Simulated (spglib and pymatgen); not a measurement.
Given:

```xyz
5
Lattice="-1.9686 1.9686 5.5412 1.9686 -1.9686 5.5412 1.9686 1.9686 -5.5412" Properties=species:S:1:pos:R:3 pbc="T T T"
Ca     0.0000     0.0000     0.0000
Mn     1.9686     0.0000     2.7706
Fe     0.0000     1.9686     2.7706
Ge     0.0000     0.0000     6.8892
Ge     0.0000     0.0000     4.1933
```

Q: Find the space group, the conventional cell and the occupied Wyckoff positions.

A: Tetragonal, point group -42m, Pearson symbol tI10; the primitive cell holds 5 atoms. Sites, in one of the equivalent choices of origin:

Space group I-4m2 (No. 119); a = 3.9372 Å, b = 3.9372 Å, c = 11.0824 Å, α = 90.00°, β = 90.00°, γ = 90.00°

| atom | site | symmetry | x | y | z |
|---|---|---|---|---|---|
| Ca | 2a | -4m2 | 0.0000 | 0.0000 | 0.0000 |
| Mn | 2d | -4m2 | 0.5000 | 0.0000 | 0.2500 |
| Fe | 2c | -4m2 | 0.0000 | 0.5000 | 0.2500 |
| Ge | 4e | 2mm. | 0.0000 | 0.0000 | 0.3784 |

Structure: Materials Project mp-1227251, relaxed with DFT. (spglib and pymatgen; tolerance 0.01 Å.)
